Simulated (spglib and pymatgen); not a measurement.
# La₃InN: one structure

The cell below is in an arbitrary setting: basis, origin, orientation and order of atoms are not standard.

```yaml
crystal:
  lattice:
    - [0.35246, -1.84380, -7.01933]
    - [-3.35093, -1.79092, -3.45850]
    - [-4.55655, 3.02439, -4.78390]
  atoms:
    - { symbol: In, position: [0.09161, 0.34504, 0.96182] }
    - { symbol: La, position: [0.59161, 0.34504, 0.96182] }
    - { symbol: La, position: [0.09161, 0.34504, 0.46182] }
    - { symbol: La, position: [0.59161, 0.34504, 0.46182] }
    - { symbol: N, position: [0.59161, 0.84504, 0.46182] }
```

Problem. Reduce this cell to its standard setting and name the space group.

Solution. Cubic, point group m-3m, Pearson symbol cP5, anti-perovskite structure; the primitive cell holds 5 atoms. Sites, in one of the equivalent choices of origin:

Space group Pm-3m (No. 221); a = b = c = 5.138 Å, α = β = γ = 90.00°

| atom | site | symmetry | x | y | z |
|---|---|---|---|---|---|
| La | 3c | 4/mm.m | 0.0000 | 0.5000 | 0.5000 |
| In | 1a | m-3m | 0.0000 | 0.0000 | 0.0000 |
| N | 1b | m-3m | 0.5000 | 0.5000 | 0.5000 |

Coordinates from mp-20999 of the Materials Project (computed, not measured). By spglib and pymatgen, symprec 0.01 Å.
